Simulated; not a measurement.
Unnamed-code run on a (110) slab of Cr (cut from a parent of space group no. 229; 5 atoms in the cell): self-consistent single point.

Level of theory: PBE (plane waves, PAW; the unnamed code).

```
CELL_PARAMETERS angstrom
      2.48667     0.00000     0.00000
     -3.31556     2.34446     0.00000
      0.00000     0.00000    22.12139
ATOMIC_POSITIONS crystal
  Cr 0.00000 0.75000 0.31644
  Cr 0.00000 0.25000 0.40822
  Cr 0.00000 0.75000 0.50000
  Cr 0.00000 0.25000 0.59178
  Cr 0.00000 0.75000 0.68356
```
Moments meant for the start (each program seeds them in its own way; μB, in the order of the atoms Cr Cr Cr Cr Cr): 3.0 3.0 3.0 3.0 3.0.

Reference input (self-consistent single point, DFT, PBE, plane waves, default PAW files): basis.ecutwfc = 420 eV; kpoints.mp_grid.grid = 10 10 1; hamiltonian.xc = pbe; hamiltonian.pseudopotentials = {kind: paw} (the program's default PAW files); magnetization.spin_polarized = true; scf.occupations.method = fermi_dirac; scf.occupations.width = 0.1 eV. This run's input differs from it in these lines:

Input for the unnamed code:
```diff
@@ -14,3 +14,3 @@
 kpoints:
-  mp_grid: { grid: [10, 10, 1] }
+  mp_grid: { grid: [19, 19, 1] }
 hamiltonian:
```

The program printed (abridged):

```
SCF iter   1: F=—  HF=-16900.901162 eV  |F-HF|=—  |Δ(HF+E_count)|=         —  Δρ=2.10e-1 (↑2.10e-1 ↓9.59e-2)  dr2=3.17e1  dr2_m=2.49e1  M=1.870 μB ∫|m|=1.872 μB  β_m=0.30  ethr=3.10e-3  ⟨swp⟩=10.2  Hψ=47386  notcnv=0  defer=7
Mixer restart at iter 1: flushing history
all-band conjugate gradients solve this SCF's bands
preconditioner: auto → LDOS
spin=Collinear: LDOS preconditioning applied to the charge; magnetization (m = ρ↑ − ρ↓) channel mixes plain (no charge-response kernel on spin).
   [... lines left out ...]
SCF iter  14: F=—  HF=-16886.296867 eV  |F-HF|=—  |Δ(HF+E_count)|=   1.84e-9  Δρ=5.08e-7 (↑5.01e-7 ↓5.08e-7)  dr2=1.13e-9  dr2_m=8.01e-11  M=-0.000 μB ∫|m|=0.000 μB  β_m=0.82  ethr=7.29e-12  ⟨swp⟩=3.0  Hψ=20178  notcnv=0  defer=88
SCF iter  15: F=-16886.296867 eV  HF=-16886.296867 eV  |F-HF|=1.44e-9  |Δ(HF+E_count)|=   2.27e-9  Δρ=4.69e-7 (↑4.69e-7 ↓4.31e-7)  dr2=1.59e-9  dr2_m=4.91e-12  M=-0.000 μB ∫|m|=0.000 μB  ethr=1.62e-12  ⟨swp⟩=6.7  Hψ=40808  notcnv=0
SCF 1 converged in 15 iterations: F = -16886.296867 eV  dr2 = 1.59e-9
WARN: the starting moments were not kept: the SCF closed with an absolute magnetisation of 8.1e-6 μB, where they sum to 15 μB in size (5 sites) …
Magnetization: -0.0000 μB (35.0000 up, 35.0000 down)
   [... lines left out ...]
Absolute magnetization: 0.0000 μB (∫|ρ↑−ρ↓|, with the PAW one-centre terms)
Free energy (F): -16886.296867 eV
Fermi energy:    6.164543 eV
   [... lines left out ...]
  atom   5  Cr     0.00000000    -0.00000000    -0.65846464
--- Stress (GPa, compression-positive) ---
       -6.432334       0.178432       0.000000
        0.178432      -6.306164       0.000000
        0.000000       0.000000      -4.310389
  P = ⅓ Tr σ = -5.6830 GPa (-56.830 kbar)
  The stress holds the Pulay correction. Without it, at fixed plane waves, as pw.x and ABINIT print it: P = -5.7195 GPa
```

The run converged in 15 iterations. 

The starting cell has typed, rounded lattice constants, without a prior relaxation at this level. The slab is cut from that crystal, and its faces are unrelaxed. Its lattice was rescaled by up to half a per cent. The starting moments vanished: the run ended non-magnetic, which need not be the lowest state. The program warned that a starting moment was not kept.

These are the values that this program gave, and no reference: magnetic slabs can end in a higher state.

Cost on one core of a shared machine: roughly 2 min.
